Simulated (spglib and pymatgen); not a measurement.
Space group P321 (No. 150); a = b = 8.2208 Å, c = 8.8421 Å, α = β = 90.00°, γ = 120.00°

```csv
atom,site,symmetry,x,y,z
Si,2d,3..,0.6667,0.3333,0.4972
Si,2d,3..,0.6667,0.3333,0.1323
P,3f,.2.,0.7166,0.7166,0.5000
P,3e,.2.,0.2857,0.2857,0.0000
Rh,2c,3..,0.0000,0.0000,0.2481
O,6g,1,0.1519,0.4802,0.4314
O,6g,1,0.4801,0.3309,0.0698
O,6g,1,0.2408,0.0984,0.3741
O,6g,1,0.1422,0.2423,0.1244
O,2d,3..,0.6667,0.3333,0.3151
```

Task: How many optical modes are there at Γ, of which symmetry, and which show in IR and Raman spectra?

Result: Point group 32, 38 atoms in the primitive cell, 114 modes. Γ = 18A1 + 20A2 + 38E. Acoustic: A2 + E. IR active: 19A2 + 37E. Raman active: 18A1 + 37E. Silent: none. (Labels as in phonopy's character tables, standard setting.)

The structure is the DFT-relaxed one (GGA, GGA+U or r2SCAN) of Materials Project entry mp-1219334. By spglib and pymatgen, symprec 0.01 Å.
